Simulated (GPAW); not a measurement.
# A short convergence ladder for Hf (P-3m1, 2 atoms in the cell)

```yaml
crystal:
  lattice:
    - [1.60298, -2.77643, 0.00000]
    - [1.60298, 2.77643, 0.00000]
    - [0.00000, 0.00000, 5.07525]
  atoms:
    - { symbol: Hf, position: [0.33333, 0.66667, 0.25985] }
    - { symbol: Hf, position: [0.66667, 0.33333, 0.75000] }
```

Base method: PBE, GPAW PAW datasets PBE (gpaw-data 1.0.1) (plane waves; GPAW).

Base settings: mode = pw; ecut = 550 eV; xc = PBE; kpts = 4 4 3; mesh shift (steps) = 0 0 0; occupations.name = fermi-dirac; occupations.width = 0.1 eV; nbands = -8; convergence.forces = 0.001 eV/Å; symmetry.symmorphic = false.

Core times come from one kind of shared machine, to one figure; runs under 30 s give none.

**The relaxed cell against the cutoff**

On Hf (P6_3/mmc, 2 atoms in the cell): atoms on their sites.

In this ladder: convergence.density = 1e-05 e/electron; optimizer = BFGS; fmax = 0.05 eV/Å.

The mesh stays at the base's, so the ladder's end is converged at best in this setting alone.

Only quantities that move along the ladder and can be compared are tabulated.

```tsv
ecut	relaxed volume (Å³/atom)	relaxation steps	core time / last (rough)
275 eV	21.912	4	–
330 eV	22.406	4	–
385 eV	22.659	2	–
470 eV	22.710	3	–
550 eV	22.717	3	0.5
660 eV	22.715	3	0.5
825 eV	22.716	3	0.8
1100 eV	22.718	3	1
```

Coarsest ecut that holds the relaxed volume within 0.023 Å³/atom of the last step, with all finer ones: 470 eV; the step before is off by 0.059 Å³/atom.

At the lowest cutoff the cell relaxes to a volume 3.5 % smaller than at the highest.

On the base run: the starting cell has typed, rounded lattice constants, without a prior relaxation at this level. Its lattice was rescaled by up to half a per cent. One atom was moved a little off its site on purpose. Without a gap this mesh is coarse (it stands for a supercell whose shortest vector is 13 Å).
